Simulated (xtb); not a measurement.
C$_{3}$H$_{8}$B$_{3}$O$_{3}$ (SMILES [CH2]B1OB(C)OB(C)O1), doublet, geometry from GFN2-xTB; GFN1-xTB (xtb 6.7.1).

Input for xtb:
```
$ xtb mol.xyz --gfn 1 --uhf 1 --opt --json

# file mol.xyz
17

C     -0.26100714     2.93394612     0.24581872
B     -0.12611304     1.42106687     0.11805873
O     -1.23641794     0.63278972    -0.08469007
B     -1.12369585    -0.72122454    -0.20164572
C     -2.41322364    -1.61752584    -0.44065658
O      0.11617926    -1.29313836    -0.11300950
B      1.23765692    -0.53490907     0.09028206
C      2.66462370    -1.22252707     0.20857732
O      1.10871613     0.81748278     0.20330104
H     -1.21108123     3.43410707     0.18319979
H      0.58713662     3.57583834     0.40503417
H     -2.88036857    -1.37089439    -1.39088603
H     -2.17521075    -2.67612610    -0.44619867
H     -3.15924620    -1.43755258     0.32885779
H      3.44509617    -0.59920385    -0.21720253
H      2.91814164    -1.37899353     1.25484862
H      2.68611502    -2.19227379    -0.27837725
```

What the program printed (banner, timings and long lists left out):

```
   ID    Z sym.   atoms
    1    6 C      1, 5, 8
    2    5 B      2, 4, 7
    3    8 O      3, 6, 9
    4    1 H      10-17

           -------------------------------------------------
          |                Calculation Setup                |
           -------------------------------------------------

           -------------------------------------------------
          |                 G F N 1 - x T B                 |
           -------------------------------------------------

          ...................................................
          :                      SETUP                      :
          :.................................................:
          :  # basis functions                  52          :
          :  # atomic orbitals                  52          :
          :  # shells                           34          :
          :  # electrons                        47          :
          :  # halogen bonds                     0          :
          :  max. iterations                   250          :
          :  Hamiltonian                  GFN1-xTB          :
          :  restarted?                      false          :
          :  GBSA solvation                  false          :
          :  PC potential                    false          :
          :  electronic temp.          300.0000000     K    :
          :  accuracy                    1.0000000          :
          :  -> integral cutoff          0.2500000E+02      :
          :  -> integral neglect         0.1000000E-07      :
          :  -> SCF convergence          0.1000000E-05 Eh   :
          :  -> wf. convergence          0.2000000E-04 e    :
          :  Broyden damping             0.4000000          :
          :  net charge                          0          :
          :  unpaired electrons                  1          :
          ...................................................

 iter      E             dE          RMSdq      gap      omega  full diag
   1    -29.2840806 -0.292841E+02  0.946E+00    5.95       0.0  T
   2    -29.5163113 -0.232231E+00  0.527E+00    5.04       1.0  T
   3    -29.5170836 -0.772341E-03  0.160E+00    4.63       1.0  T
   4    -29.5197644 -0.268080E-02  0.564E-01    5.17       1.0  T
   5    -29.5241632 -0.439874E-02  0.137E-01    4.98       1.0  T
   6    -29.5243642 -0.201059E-03  0.362E-02    4.93       1.0  T
   7    -29.5243831 -0.189162E-04  0.383E-03    4.91       6.3  T
   8    -29.5243834 -0.220469E-06  0.217E-04    4.91     111.6  T
   9    -29.5243834  0.430258E-09  0.220E-04    4.91     110.0  T
  10    -29.5243834  0.689333E-10  0.249E-04    4.91      97.4  T
  11    -29.5243834 -0.885308E-09  0.445E-05    4.91     544.9  T
  12    -29.5243834 -0.273950E-10  0.647E-06    4.91    3745.9  T

   *** convergence criteria satisfied after 12 iterations ***

         :::::::::::::::::::::::::::::::::::::::::::::::::::::
         ::                     SUMMARY                     ::
         :::::::::::::::::::::::::::::::::::::::::::::::::::::
         :: total energy             -29.229309597498 Eh    ::
         :: gradient norm              0.048817332688 Eh/a0 ::
         :: HOMO-LUMO gap              4.914538765919 eV    ::
         ::.................................................::
         :: SCC energy               -29.524383358586 Eh    ::
         :: -> electrostatic           0.112322251778 Eh    ::
         :: repulsion energy           0.301099092469 Eh    ::
         :: dispersion energy         -0.006025331381 Eh    ::
         :: halogen bond corr.         0.000000000000 Eh    ::
         :: add. restraining           0.000000000000 Eh    ::
         :: total charge               0.000000000000 e     ::
         :::::::::::::::::::::::::::::::::::::::::::::::::::::

      -----------------------------------------------------------
     |                   =====================                   |
     |                        A N C O P T                        |
     |                   =====================                   |
     |               Approximate Normal Coordinate               |
     |                Rational Function Optimizer                |
      -----------------------------------------------------------
      -----------------------------------------------------------
     |                   =====================                   |
     |                        A N C O P T                        |
     |                   =====================                   |
     |               Approximate Normal Coordinate               |
     |                Rational Function Optimizer                |
      -----------------------------------------------------------

          ...................................................
          :                      SETUP                      :
          :.................................................:
          :   optimization level            normal          :
          :   max. optcycles                   200          :
          :   ANC micro-cycles                  20          :
          :   degrees of freedom                45          :
          :.................................................:
          :   RF solver                   davidson          :
          :   write xtbopt.log                true          :
          :   linear?                        false          :
          :   energy convergence         0.5000000E-05 Eh   :
          :   grad. convergence          0.1000000E-02 Eh/α :
          :   maxmium RF displ.          1.0000000          :
          :   Hlow (freq-cutoff)         0.1000000E-01      :
          :   Hmax (freq-cutoff)         5.0000000          :
          :   S6 in model hess.         20.0000000          :
          ...................................................

generating ANC from exact Hessian ...
Using Lindh-Hessian (1995)
 Shifting diagonal of input Hessian by    6.4650198779866649E-003
[...]
 * total energy  :   -29.2293096 Eh     change       -0.6501466E-12 Eh
 * total energy  :   -29.2310067 Eh     change       -0.1697114E-02 Eh
 * total energy  :   -29.2312837 Eh     change       -0.2769841E-03 Eh
 * total energy  :   -29.2312890 Eh     change       -0.5284602E-05 Eh
 * total energy  :   -29.2312894 Eh     change       -0.4176754E-06 Eh
   *** GEOMETRY OPTIMIZATION CONVERGED AFTER 5 ITERATIONS ***
         :: total energy             -29.231289397497 Eh    ::
[...]
         ::.................................................::
         :: SCC energy               -29.515481095207 Eh    ::
         :: -> electrostatic           0.116266958990 Eh    ::
         :: repulsion energy           0.290203599852 Eh    ::
         :: dispersion energy         -0.006011902143 Eh    ::
         :: halogen bond corr.         0.000000000000 Eh    ::
         :: add. restraining           0.000000000000 Eh    ::
         :: total charge               0.000000000000 e     ::
         :::::::::::::::::::::::::::::::::::::::::::::::::::::

           -------------------------------------------------
          |                Property Printout                |
           -------------------------------------------------

    * Orbital Energies and Occupations

         #    Occupation            Energy/Eh            Energy/eV
      -------------------------------------------------------------
         1        2.0000           -0.7788203             -21.1928
       ...           ...                  ...                  ...
        12        2.0000           -0.5357239             -14.5778
        13        2.0000           -0.5320686             -14.4783
        14        2.0000           -0.5244224             -14.2703
        15        2.0000           -0.5176425             -14.0858
        16        2.0000           -0.5117560             -13.9256
        17        2.0000           -0.5045325             -13.7290
        18        2.0000           -0.5034585             -13.6998
        19        2.0000           -0.5031189             -13.6906
        20        2.0000           -0.5030006             -13.6873
        21        2.0000           -0.5012029             -13.6384
        22        2.0000           -0.4611155             -12.5476
        23        2.0000           -0.4519649             -12.2986
        24        1.0000           -0.3893437             -10.5946 (HOMO)
        25                         -0.2097175              -5.7067 (LUMO)
        26                         -0.1849262              -5.0321
        27                         -0.1211298              -3.2961
        28                         -0.1179670              -3.2100
        29                         -0.1124505              -3.0599
        30                         -0.1023650              -2.7855
        31                         -0.0645044              -1.7553
        32                         -0.0497369              -1.3534
        33                         -0.0494615              -1.3459
        34                         -0.0493544              -1.3430
        35                         -0.0486814              -1.3247
       ...                                ...                  ...
        52                          0.6673051              18.1583
      -------------------------------------------------------------
                  HL-Gap            0.1796262 Eh            4.8879 eV
             Fermi-level           -0.3600924 Eh           -9.7986 eV

  Mulliken/CM5 charges         n(s)   n(p)   n(d)
     1C    -0.11057 -0.13427   1.125  2.986  0.000
     2B     0.54628  0.40308   0.817  1.636  0.000
     3O    -0.51347 -0.46332   1.669  4.845  0.000
     4B     0.57382  0.42770   0.843  1.584  0.000
     5C    -0.19423 -0.27278   1.025  3.169  0.000
     6O    -0.51172 -0.46253   1.667  4.845  0.000
     7B     0.57383  0.42769   0.843  1.584  0.000
     8C    -0.19419 -0.27272   1.025  3.169  0.000
     9O    -0.51318 -0.46304   1.669  4.844  0.000
    10H     0.04510  0.10324   0.955  0.000  0.000
    11H     0.04512  0.10326   0.955  0.000  0.000
    12H     0.04461  0.10279   0.955  0.000  0.000
    13H     0.03842  0.09722   0.962  0.000  0.000
    14H     0.04352  0.10178   0.956  0.000  0.000
    15H     0.04067  0.09918   0.959  0.000  0.000
    16H     0.04623  0.10431   0.954  0.000  0.000
    17H     0.03975  0.09841   0.960  0.000  0.000

Wiberg/Mayer (AO) data.
largest (>0.10) Wiberg bond orders for each atom

 ---------------------------------------------------------------------------
     #   Z sym  total        # sym  WBO       # sym  WBO       # sym  WBO
 ---------------------------------------------------------------------------
     1   6 C    3.243 --     2 B    1.167    10 H    0.988    11 H    0.988
     2   5 B    3.276 --     1 C    1.167     3 O    1.024     9 O    1.023
     3   8 O    2.232 --     4 B    1.059     2 B    1.024
     4   5 B    3.207 --     3 O    1.059     6 O    1.048     5 C    1.002
     5   6 C    3.980 --     4 B    1.002    13 H    0.986    14 H    0.971
                            12 H    0.968
     6   8 O    2.234 --     4 B    1.048     7 B    1.046
     7   5 B    3.207 --     9 O    1.061     6 O    1.046     8 C    1.003
     8   6 C    3.980 --     7 B    1.003    17 H    0.983    15 H    0.979
                            16 H    0.964
     9   8 O    2.232 --     7 B    1.061     2 B    1.023
    10   1 H    1.003 --     1 C    0.988
    11   1 H    1.003 --     1 C    0.988
    12   1 H    1.001 --     5 C    0.968
    13   1 H    1.003 --     5 C    0.986
    14   1 H    1.002 --     5 C    0.971
    15   1 H    1.002 --     8 C    0.979
    16   1 H    1.001 --     8 C    0.964
    17   1 H    1.003 --     8 C    0.983
 ---------------------------------------------------------------------------

Topologies differ in total number of bonds
Writing topology from bond orders to xtbtopo.mol

 dipole moment from electron density (au)
     X       Y       Z
  -0.0340   0.2573   0.0422  total (Debye):    0.668

optimized geometry written to: xtbopt.xyz

           -------------------------------------------------
          | TOTAL ENERGY              -29.231289397497 Eh   |
          | GRADIENT NORM               0.000109481818 Eh/α |
          | HOMO-LUMO GAP               4.887876397459 eV   |
           -------------------------------------------------

normal termination of xtb
```
